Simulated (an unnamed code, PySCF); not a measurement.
Gas-phase reaction (SMILES): C=CCB(OC)OC [dimethoxy(prop-2-enyl)borane] + O (H2O) -> COB(O)OC + C=CC [prop-1-ene]; water cleaves one B-C bond, a model of a ligand-exchange step.

Each molecule is optimised on its own at B3LYP-D3(BJ)/def2-TZVP (unnamed code), one conformer each, not searched for the lowest. Cores are frozen in the correlated levels unless marked. No spin-orbit coupling. No relativistic terms. Basis-set limits of correlation are two-point, X^-3; Hartree-Fock from the larger set. The bracket is a focal-point correction in the basis named. Thermal terms are rigid-rotor harmonic-oscillator values from B3LYP-D3(BJ) frequencies (unnamed code or PySCF) at 298.15 K and 1 atm. 1 Eh = 627.5095 kcal/mol.

```
species      E, RI-MP2/CBS(aug-cc-pVTZ,aug-cc-pVQZ)+[CCSD(T)-MP2]/aug-cc-pVTZ (unnamed code) (Eh)  E, PBE0-D4/def2-TZVPD (unnamed code + dftd4) (Eh)  H - E (Eh)
-----------  ------------------------------------------------------------------------------  -------------------------------------------  ----------
C=CCB(OC)OC                                                                      -372.09070                                   -372.23092     0.17200
O (H2O)                                                                           -76.37791                                    -76.38102     0.02495
COB(O)OC                                                                         -330.77045                                   -330.85731     0.11352
C=CC                                                                             -117.74462                                   -117.80020     0.08449
```

Problem. Work out ΔE and ΔH at 298.15 K at the first level, then ΔH at the second.

Solution. 
1. ΔE = [(-330.77045) + (-117.74462)] - [(-372.09070) + (-76.37791)] = -0.04646 Eh = -29.2 kcal/mol at RI-MP2/CBS(aug-cc-pVTZ,aug-cc-pVQZ)+[CCSD(T)-MP2]/aug-cc-pVTZ.
2. The terms H - E add up to 0.00106 Eh, so ΔH = (-0.04646 + (0.00106))×627.5095 = -28.5 kcal/mol.
3. At PBE0-D4/def2-TZVPD the same steps give ΔE = -28.6 and ΔH = -27.9 kcal/mol, a shift of +0.6 from the first level.
4. These values are not checked against measurement here, since the tables used lack a sound gas-phase enthalpy of formation for at least one species.
